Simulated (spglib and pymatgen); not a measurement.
Simulated powder pattern, Cu Kα, λ = 1.54184 Å (kinematic, ideal powder, no thermal factors, no anomalous dispersion; the 14 strongest lines at most, above 1 %, up to 2θ = 90°):

```csv
2θ (°),I/Imax (%)
23.82,64
33.94,19
33.94,100
41.89,22
41.90,23
48.76,37
54.97,23
60.73,13
60.74,8.0
60.75,26
71.44,13
76.53,6.9
81.50,9.7
86.41,5.7
```

Which structure gives this pattern?
A. SmAlO3, Pnma (No. 62), a = 5.2832 Å, b = 7.4695 Å, c = 5.2813 Å, α = β = γ = 90.00°
B. Sm2AlGe6, C2/m (No. 12), a = 8.3691 Å, b = 8.6901 Å, c = 10.6194 Å, α = γ = 90.00°, β = 101.86°
C. Sm3FeO6, Cmc2₁ (No. 36), a = 9.0676 Å, b = 11.3705 Å, c = 5.5505 Å, α = β = γ = 90.00°
D. SmScO3, Pnma (No. 62), a = 5.7843 Å, b = 7.9760 Å, c = 5.5263 Å, α = β = γ = 90.00°

A, SmAlO3, Pnma (No. 62), a = 5.2832 Å, b = 7.4695 Å, c = 5.2813 Å, α = β = γ = 90.00°

Other candidates: Sm2AlGe6, DFT-relaxed, Materials Project mp-1005753; Sm3FeO6, DFT-relaxed, Materials Project mp-1105484; SmScO3, DFT-relaxed, Materials Project mp-31118.

The structure is the DFT-relaxed one (GGA, GGA+U or r2SCAN) of Materials Project entry mp-7405. Worked out with spglib and pymatgen to 0.01 Å.
